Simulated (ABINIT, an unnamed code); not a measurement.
An unnamed-code input for a self-consistent single point of Li3In (P1, 4 atoms in the cell) (DFT, PBEsol, plane waves, PAW files made with PBE):

Input for the unnamed code:
```yaml
# Li3In
crystal:
  lattice:
    - [0.00000000, 3.29347000, 3.29347000]
    - [3.29347000, 0.00000000, 3.29347000]
    - [3.29347000, 3.29347000, 0.00000000]
  atoms:
    - { symbol: Li, position: [0.24302300, 0.25498300, 0.25146100] }
    - { symbol: Li, position: [0.75561100, 0.74692100, 0.74586800] }
    - { symbol: Li, position: [0.50309300, 0.49568700, 0.50351700] }
    - { symbol: In, position: [-0.00172700, 0.00241000, -0.00084600] }
basis:
  ecutwfc: 420.0
kpoints:
  mp_grid:
    grid: [6, 6, 6]
hamiltonian:
  xc: pbesol
  pseudopotentials:
    paw: { folder: ./paw }
    kind: paw
scf:
  occupations:
    method: gaussian
    width: 0.136
output:
  forces: true
  eigenvalues: true
  stress: true
```

Write the same calculation as an input for ABINIT.

This is the input that was run; spellings and numerical settings could be chosen otherwise.

```
# Li3In, PseudoDojo nc-sr-04 PBEsol standard
pp_dirpath "./"
pseudos "Li.upf, In.upf"
acell 8.8017205679 8.8017205679 8.8017205679
rprim
         0.0000000000    0.7071067812    0.7071067812
         0.7071067812    0.0000000000    0.7071067812
         0.7071067812    0.7071067812    0.0000000000
natom 4
ntypat 2
znucl 3 49
typat 1 1 1 2
xcart
         1.6679581207    1.6285682195    1.6401678208
         4.9164557878    4.9450760421    4.9485440660
         3.2908483979    3.3152398367    3.2894519666
         3.2986209871    6.5784659017    3.2957194400
      Angstrom
ecut 37
occopt 7
tsmear 0.00499791
nband 16
kptopt 1
ngkpt 6 6 6
nshiftk 1
shiftk 0 0 0
nstep 80
tolvrs 1.0e-10
prtwf 0
prtden 0
enunit 2
```

Basis settings and potentials, where a program has them, do not carry over. This input uses DFT, PBEsol, plane waves, norm-conserving pseudopotentials (PseudoDojo nc-sr-04 PBEsol standard).

The starting cell comes from a database of computed structures (which also holds hypothetical and non-ambient phases and stackings), without a prior relaxation at this level. Its atoms were displaced at random from the sites of space group no. 225.
